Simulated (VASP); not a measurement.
# ZnH: structure and properties in VASP, part 5 of 6

Aim: relax ZnH, then compute properties on the relaxed cell. The cell is generated by rule, not measured, and may not be a known phase.

VASP 6.6.1; vdW-DF; plane waves and PAW (Zn, H); invented cell.

So far, gap on the k-mesh (eV): step 4 (second relaxation) 0.930; step 5 (single point with fields (vdW-DF)) 0.930; step 7 (density of states (vdW-DF)) 0.816; step 8 (electric field gradients (vdW-DF)) 0.930. The relaxed cell has a = 5.076, c = 5.434 Å (conventional setting).

## 9. Vibrations at Γ (vdW-DF)

Zone-centre modes test whether the atoms sit at a minimum within this cell. IBRION = 6 takes the force constants from differences of forces between displaced cells, so the forces must be tight.

Input file INCAR:

```
SYSTEM = ZnH
PREC = Accurate
ENCUT = 400
EDIFF = 1E-08
NELM = 100
ISMEAR = 0
SIGMA = 0.05
LREAL = .FALSE.
ALGO = Normal
GGA = RE
AGGAC = 0
LUSE_VDW = .TRUE.
LASPH = .TRUE.
NBANDS = 19
LORBIT = 11
LWAVE = .FALSE.
LCHARG = .FALSE.
KPAR = 2
IBRION = 6
NFREE = 2
POTIM = 0.015
ISIF = 2
NSW = 1
```

Input file POSCAR:

```
ZnH
1.0
    5.0755590450     -0.0000000026      0.0000000000
   -2.5377795314      4.3955630650      0.0000000000
    0.0000000000      0.0000000000      5.4342897455
Zn H
2 2
Direct
    0.0000000000      0.0000000000      0.2829697608
    0.3333333300      0.6666666700      0.4003571011
    0.3333333300      0.6666666700      0.6834503945
    0.3333333300      0.6666666700      0.1153135736
```

Input file KPOINTS:

```
Automatic mesh
0
Gamma
5 5 4
0 0 0
```

Potentials, in the order of the species: Zn and H (PBE family, release 64).

Launch:

```bash
> mpirun -np 2 vasp_std
```

Output:

```text
[... set-up lines as in an earlier step ...]
 entering main loop
       N       E                     dE             d eps       ncg     rms          rms(c)
[... 14 cycles as in an earlier step ...]
DAV:  15    -0.347309708502E+00    0.86277E-07   -0.11305E-07   703   0.360E-03    0.422E-04
DAV:  16    -0.347309729156E+00   -0.20654E-07   -0.10514E-07   577   0.221E-03    0.156E-04
DAV:  17    -0.347309716304E+00    0.12852E-07   -0.71252E-09   573   0.118E-03    0.858E-05
DAV:  18    -0.347309722692E+00   -0.63883E-08   -0.15724E-09   530   0.445E-04
   1 F= -.34730972E+00 E0= -.34730972E+00  d E =-.214915E-12
 Found     8 degrees of freedom:
 Finite differences POTIM= 0.01500 DOF=   8
 bond charge predicted
       N       E                     dE             d eps       ncg     rms          rms(c)
DAV:   1    -0.346957410922E+00    0.35231E-03   -0.11292E+00  1986   0.607E+00    0.270E-02
DAV:   2    -0.347232842113E+00   -0.27543E-03   -0.25965E-03  2133   0.376E-01    0.179E-02
DAV:   3    -0.347233620644E+00   -0.77853E-06   -0.29077E-05  2106   0.785E-02    0.845E-03
DAV:   4    -0.347234548467E+00   -0.92782E-06   -0.32697E-06  2055   0.187E-02    0.341E-03
DAV:   5    -0.347234936279E+00   -0.38781E-06   -0.64093E-07  1962   0.105E-02    0.798E-04
DAV:   6    -0.347234956017E+00   -0.19739E-07   -0.11915E-07  2115   0.623E-03    0.445E-04
DAV:   7    -0.347234954179E+00    0.18381E-08   -0.22901E-08  1551   0.160E-03
   2 F= -.34723495E+00 E0= -.34723495E+00  d E =-.933418E-13
[... from here on, the cycles between the ionic steps are left out ...]
   3 F= -.34723487E+00 E0= -.34723487E+00  d E =-.932283E-13
   4 F= -.34742583E+00 E0= -.34742583E+00  d E =-.126247E-12
   5 F= -.34719586E+00 E0= -.34719586E+00  d E =-.348442E-12
   6 F= -.34710494E+00 E0= -.34710494E+00  d E =-.448053E-13
   7 F= -.34710478E+00 E0= -.34710478E+00  d E =-.444659E-13
   8 F= -.34442041E+00 E0= -.34442041E+00  d E =-.106761E-11
   9 F= -.34471758E+00 E0= -.34471758E+00  d E =-.550951E-13
  10 F= -.34724047E+00 E0= -.34724047E+00  d E =-.204949E-12
  11 F= -.34724047E+00 E0= -.34724047E+00  d E =-.204797E-12
  12 F= -.34587135E+00 E0= -.34587135E+00  d E =-.192968E-13
  13 F= -.34584317E+00 E0= -.34584317E+00  d E =-.215073E-11
  14 F= -.34725272E+00 E0= -.34725272E+00  d E =-.110163E-12
  15 F= -.34725268E+00 E0= -.34725268E+00  d E =-.110359E-12
  16 F= -.34591892E+00 E0= -.34591892E+00  d E =-.791312E-12
 Finite differences progress:
  Degree of freedom:   8/  8
  Displacement:        1/  2
  Total:              15/ 16
 bond charge predicted
       N       E                     dE             d eps       ncg     rms          rms(c)
DAV:   1    -0.345874711645E+00    0.44209E-04   -0.31850E-01   646   0.266E+00    0.184E-01
DAV:   2    -0.346055928567E+00   -0.18122E-03   -0.44178E-03   682   0.440E-01    0.113E-01
DAV:   3    -0.345964169129E+00    0.91759E-04   -0.42936E-04   716   0.319E-01    0.210E-02
DAV:   4    -0.345966463783E+00   -0.22947E-05   -0.90476E-05   673   0.158E-01    0.715E-03
DAV:   5    -0.345965483687E+00    0.98010E-06   -0.62298E-06   686   0.276E-02    0.455E-03
DAV:   6    -0.345965430841E+00    0.52846E-07   -0.37102E-06   676   0.178E-02    0.160E-03
DAV:   7    -0.345965465728E+00   -0.34887E-07   -0.64621E-07   700   0.112E-02    0.941E-04
DAV:   8    -0.345965482904E+00   -0.17176E-07   -0.91787E-08   670   0.361E-03    0.273E-04
DAV:   9    -0.345965487485E+00   -0.45802E-08   -0.22965E-08   555   0.147E-03
  17 F= -.34596549E+00 E0= -.34596549E+00  d E =-.581270E-13
 Finite differences progress:
  Degree of freedom:   8/  8
  Displacement:        2/  2
  Total:              16/ 16
```

Run time: 20 min. Hardware: 2 MPI ranks of AMD EPYC 7R43, shared host; peak memory 1.1 GiB; 39 min of CPU time.

Parts of OUTCAR (step 9):

```text
   NELECT =      26.0000    total number of electrons

 E-fermi :  -2.2634

 k-point     1 :       0.0000    0.0000    0.0000
  band No.  band energies     occupation
    ...
      9      -8.8360      2.00000
     10      -8.8360      2.00000
     11      -7.8310      2.00000
     12      -4.6488      2.00000
     13      -2.7876      2.00000
     14       0.2582      0.00000
     15       0.5082      0.00000
     16       0.5082      0.00000
     17       2.9854      0.00000
     18       3.0603      0.00000
    ...

Total vdW correction in eV:      6.2462798

  Total        0.0185694      0.0185694     -0.2328068     -0.0000000     -0.0000000      0.0000000
  in kB        0.2453957      0.2453957     -3.0765571     -0.0000000     -0.0000000      0.0000000
  external PRESSURE =      -0.8619219 kB  Pullay stress =       0.0000000 kB

 POSITION                                       TOTAL-FORCE (eV/Angst)
 -----------------------------------------------------------------------------------
      0.00000      0.00000      1.53774         0.000000     -0.000000      0.007904
     -0.00000      2.93038      2.17566        -0.000000     -0.000000     -0.181459
     -0.00000      2.93038      3.71407         0.000000      0.000000     -0.003579
     -0.00000      2.93038      0.61165         0.000000      0.000000      0.177134
 -----------------------------------------------------------------------------------
    total drift:                                0.000012     -0.000007     -0.003851

  FREE ENERGIE OF THE ION-ELECTRON SYSTEM (eV)
  ---------------------------------------------------
  free  energy   TOTEN  =        -0.3459654875 eV

  energy  without entropy=       -0.3459654875  energy(sigma->0) =       -0.34596549

Total vdW correction in eV:      6.2462778

 Eigenvectors and eigenvalues of the dynamical matrix
 ----------------------------------------------------

   1 f  =   56.626072 THz   355.792104 2PiTHz 1888.842452 cm-1   234.186512 meV
             X         Y         Z           dx          dy          dz
      0.000000  0.000000  1.537740    -0.000000    0.000000    0.000735
     -0.000000  2.930375  2.175656    -0.000000    0.000000    0.106885
     -0.000000  2.930375  3.714067     0.000000    0.000000   -0.987445
     -0.000000  2.930375  0.626647     0.000000   -0.000000    0.116307

   2 f  =   54.898694 THz   344.938671 2PiTHz 1831.223336 cm-1   227.042655 meV
             X         Y         Z           dx          dy          dz
      0.000000  0.000000  1.537740    -0.000000    0.000000    0.000116
     -0.000000  2.930375  2.175656    -0.000000    0.000000    0.134131
     -0.000000  2.930375  3.714067     0.000000    0.000000   -0.101587
     -0.000000  2.930375  0.626647     0.000000   -0.000000   -0.985743

   3 f  =   15.738163 THz    98.885793 2PiTHz  524.968603 cm-1    65.087782 meV
             X         Y         Z           dx          dy          dz
      0.000000  0.000000  1.537740     0.028671   -0.015070   -0.000000
     -0.000000  2.930375  2.175656     0.121559   -0.063891   -0.000000
     -0.000000  2.930375  3.714067    -0.657246    0.345448    0.000000
     -0.000000  2.930375  0.626647    -0.579631    0.304653   -0.000000

   4 f  =   15.738163 THz    98.885793 2PiTHz  524.968601 cm-1    65.087782 meV
             X         Y         Z           dx          dy          dz
      0.000000  0.000000  1.537740     0.015070    0.028671   -0.000000
     -0.000000  2.930375  2.175656     0.063891    0.121559    0.000000
     -0.000000  2.930375  3.714067    -0.345448   -0.657246    0.000000
     -0.000000  2.930375  0.626647    -0.304653   -0.579631   -0.000000

   5 f  =    5.160250 THz    32.422810 2PiTHz  172.127426 cm-1    21.341071 meV
             X         Y         Z           dx          dy          dz
      0.000000  0.000000  1.537740    -0.163902    0.086147    0.000000
     -0.000000  2.930375  2.175656     0.154436   -0.081171    0.000000
     -0.000000  2.930375  3.714067    -0.554079    0.291223    0.000000
     -0.000000  2.930375  0.626647     0.652553   -0.342981    0.000000

   6 f  =    5.160250 THz    32.422810 2PiTHz  172.127426 cm-1    21.341071 meV
             X         Y         Z           dx          dy          dz
      0.000000  0.000000  1.537740    -0.086147   -0.163902    0.000000
     -0.000000  2.930375  2.175656     0.081171    0.154436    0.000000
     -0.000000  2.930375  3.714067    -0.291223   -0.554079    0.000000
     -0.000000  2.930375  0.626647     0.342981    0.652553    0.000000

   7 f  =    1.692633 THz    10.635126 2PiTHz   56.460157 cm-1     7.000164 meV
             X         Y         Z           dx          dy          dz
      0.000000  0.000000  1.537740     0.597884   -0.314246   -0.000000
     -0.000000  2.930375  2.175656    -0.609069    0.320125    0.000000
     -0.000000  2.930375  3.714067    -0.197919    0.104026    0.000000
     -0.000000  2.930375  0.626647     0.126263   -0.066364    0.000000

   8 f  =    1.692633 THz    10.635126 2PiTHz   56.460157 cm-1     7.000164 meV
             X         Y         Z           dx          dy          dz
      0.000000  0.000000  1.537740     0.314246    0.597884   -0.000000
     -0.000000  2.930375  2.175656    -0.320125   -0.609069    0.000000
     -0.000000  2.930375  3.714067    -0.104026   -0.197919    0.000000
     -0.000000  2.930375  0.626647     0.066364    0.126263    0.000000

   9 f  =    0.651339 THz     4.092484 2PiTHz   21.726331 cm-1     2.693721 meV
             X         Y         Z           dx          dy          dz
      0.000000  0.000000  1.537740    -0.000000    0.000000    0.583359
     -0.000000  2.930375  2.175656    -0.000000    0.000000   -0.800234
     -0.000000  2.930375  3.714067    -0.000000    0.000000   -0.097816
     -0.000000  2.930375  0.626647     0.000000   -0.000000   -0.098740

  10 f/i=    0.044778 THz     0.281349 2PiTHz    1.493635 cm-1     0.185187 meV
             X         Y         Z           dx          dy          dz
      0.000000  0.000000  1.537740    -0.332456   -0.630812   -0.000000
     -0.000000  2.930375  2.175656    -0.322097   -0.611156   -0.000000
     -0.000000  2.930375  3.714067    -0.038689   -0.073409   -0.000000
     -0.000000  2.930375  0.626647    -0.040125   -0.076134   -0.000000

  11 f/i=    0.044778 THz     0.281349 2PiTHz    1.493635 cm-1     0.185187 meV
             X         Y         Z           dx          dy          dz
      0.000000  0.000000  1.537740    -0.630812    0.332456   -0.000000
     -0.000000  2.930375  2.175656    -0.611156    0.322097   -0.000000
     -0.000000  2.930375  3.714067    -0.073409    0.038689   -0.000000
     -0.000000  2.930375  0.626647    -0.076134    0.040125   -0.000000

  12 f/i=    0.112261 THz     0.705357 2PiTHz    3.744626 cm-1     0.464274 meV
             X         Y         Z           dx          dy          dz
      0.000000  0.000000  1.537740     0.000000   -0.000000   -0.812214
     -0.000000  2.930375  2.175656     0.000000   -0.000000   -0.574638
     -0.000000  2.930375  3.714067     0.000000   -0.000000   -0.071163
     -0.000000  2.930375  0.626647     0.000000   -0.000000   -0.070953

 ELASTIC MODULI CONTR FROM IONIC RELAXATION (kBar)
 Direction    XX          YY          ZZ          XY          YZ          ZX
 --------------------------------------------------------------------------------
 XX         -37.9700     23.4016    -15.7892      0.0000      3.1083     -0.0000
 YY          23.4016    -37.9700    -15.7892      0.0000     -3.1083      0.0000
 ZZ         -15.7892    -15.7892   -736.1256      0.0000      0.0000      0.0000
 XY           0.0000      0.0000      0.0000    -30.6858      0.0000      3.1083
 YZ           3.1083     -3.1083      0.0000      0.0000    -32.8726      0.0000
 ZX          -0.0000      0.0000      0.0000      3.1083      0.0000    -32.8740
 --------------------------------------------------------------------------------

[... 8 parts as in an earlier step ...]

[... 9 further parts left out ...]
```

The last energy, forces, stress and levels in OUTCAR belong to the last displaced cell, not to the cell of POSCAR.

Numbers from this step:

```yaml
pressure_of_the_cell: 0.04038 GPa
largest_force_of_the_cell: 0.009377 eV/Å
```

Transverse limit, no LO-TO splitting. Modes at Γ, with each element's share of the kinetic energy:

```
mode  frequency (cm⁻¹)  symmetry  Zn %  H %
   1              -3.7  acoustic    99    1
   2              -1.5  acoustic    99    1
   3              -1.5  acoustic    99    1
   4              21.7        A1    98    2
   5              56.5         E    93    7
   6              56.5         E    93    7
   7             172.1         E     6   94
   8             172.1         E     6   94
   9             525.0         E     2   98
  10             525.0         E     2   98
  11            1831.2        A1     2   98
  12            1888.8        A1     1   99
```

Displacements in mode 4 (21.7 cm⁻¹), the largest set to 1:
```
Zn1  0.00  0.00  0.73
Zn2  0.00  0.00 -1.00
H3   0.00  0.00 -0.98
H4   0.00  0.00 -0.99
```

Displacements in mode 6 (56.5 cm⁻¹), the largest set to 1:
```
Zn1  0.38 -0.20  0.00
Zn2 -0.38  0.20  0.00
H3  -1.00  0.53  0.00
H4   0.64 -0.34  0.00
```

The three acoustic modes lie within 3.7 cm⁻¹ of zero, and no other lies below -15 cm⁻¹; the softest, at 22 cm⁻¹, is too soft for its sign to be sure. By the characters of their eigenvectors the optical modes sort into (cm⁻¹) Raman active: A1 22, E 56, E 172, E 525, A1 1831, A1 1889; infrared active: A1 22, E 56, E 172, E 525, A1 1831, A1 1889.

(Continued in part 6 of 6.)

[Lines on the potential files, build, host, timing and source positions are cut from VASP's logs without a mark.]

[Logs are printed without paths, hosts, clocks, repeated set-up lines and the standing remarks that a program may print on its own settings, such as how far it seeks lower states.]

[Hosts, paths, dates, database ids (printed as entryN), source tags and the programs' standing remarks are cut or masked in the printed files.]

[A measured line is paired with the nearest computed mode of its activity, which favours agreement.]

[In band tables of VASP the shares of atoms and orbitals are scaled to a sum of 1 inside the atoms' spheres.]
